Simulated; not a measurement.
Dissociation curve of CH, doublet.

Levels of theory: ROHF/aug-cc-pVDZ; UHF/aug-cc-pVDZ; UMP2 = MP2 on UHF/aug-cc-pVDZ, frozen core run with an electronic-structure code; UCCSD = CCSD on UHF/aug-cc-pVDZ, frozen core; UCCSD(T) = unnamed code with CCSD(T) on UHF/aug-cc-pVDZ, frozen core; CASSCF(5,5)/aug-cc-pVDZ; MRCISD+Q = FIC MRCISD+Q on CASSCF(5,5)/aug-cc-pVDZ, frozen core; NEVPT2 = SC NEVPT2 on CASSCF(5,5)/aug-cc-pVDZ, frozen core; NEVPT4(SD) = FIC NEVPT4(SD) on CASSCF(5,5)/aug-cc-pVDZ, frozen core; UCCSDT = unnamed code with CCSDT on UHF/aug-cc-pVDZ, frozen core; UCCSDT(Q) = CCSDT(Q) on UHF/aug-cc-pVDZ, frozen core run with an electronic-structure code; UKS-BLYP = unrestricted BLYP/aug-cc-pVDZ; UKS-PBE = unnamed code with unrestricted PBE/aug-cc-pVDZ; FCI = full CI/aug-cc-pVDZ, frozen core.

All curves are set to zero at 1.13 Å and compared with full CI in the same basis at 1.13, 1.16, 1.21, 1.24, 1.29, 1.38, 1.53, 1.69, 1.89, 2.03, 2.24, 2.51, 2.79, 3.06, 3.36, 3.96, 4.57 Å.

Order the methods by the spread of their error (largest minus smallest) over these points.

UCCSDT(Q) has the smallest spread and ROHF the largest. In order (kJ/mol): UCCSDT(Q) 0.32, UCCSDT 0.80, MRCISD+Q 3.00, NEVPT4(SD) 4.91, UCCSD(T) 9.78, NEVPT2 10.57, UCCSD 16.10, UKS-PBE 29.60, CASSCF(5,5) 29.82, UKS-BLYP 32.27, UMP2 67.37, UHF 120.00, ROHF 157.69.

Errors against full CI at some of the points (kJ/mol):

```
method       1.38 Å  1.69 Å  2.24 Å  2.79 Å  4.57 Å
-----------  ------  ------  ------  ------  ------
UCCSDT(Q)       0.0     0.0    -0.1     0.0    -0.1
UCCSDT          0.1     0.2     0.5     0.5    -0.3
MRCISD+Q        0.2     0.0    -1.0    -2.3    -2.8
NEVPT4(SD)     -0.5    -1.2    -2.6    -4.2    -4.9
UCCSD(T)        0.0     1.5     8.2     3.7    -1.6
NEVPT2         -2.1    -4.0    -6.4    -9.0   -10.6
UCCSD           1.3     5.3    11.3     1.4    -4.5
UKS-PBE        -4.7    -2.5    22.0    24.3    23.7
CASSCF(5,5)    -3.3    -9.3   -19.7   -26.3   -29.8
UKS-BLYP       -5.0    -5.8    13.4    21.4    25.5
UMP2            9.1    41.5     9.9   -17.7   -25.9
UHF            22.4    35.4   -38.3   -73.6   -84.4
ROHF           19.7    52.5   140.2   143.5   131.5
```

The unrestricted determinant behind UHF, UMP2, UCCSD, UCCSD(T), UCCSDT, UCCSDT(Q) is spin-contaminated at 0.89 to 4.57 Å (<S²> up to 1.8, against 0.75 for a pure doublet). The unrestricted determinant behind UKS-BLYP is spin-contaminated at 2.03 to 4.57 Å (<S²> up to 1.8, against 0.75 for a pure doublet). The unrestricted determinant behind UKS-PBE is spin-contaminated at 0.89 to 1.09, 2.03 to 4.57 Å (<S²> up to 1.8, against 0.75 for a pure doublet).
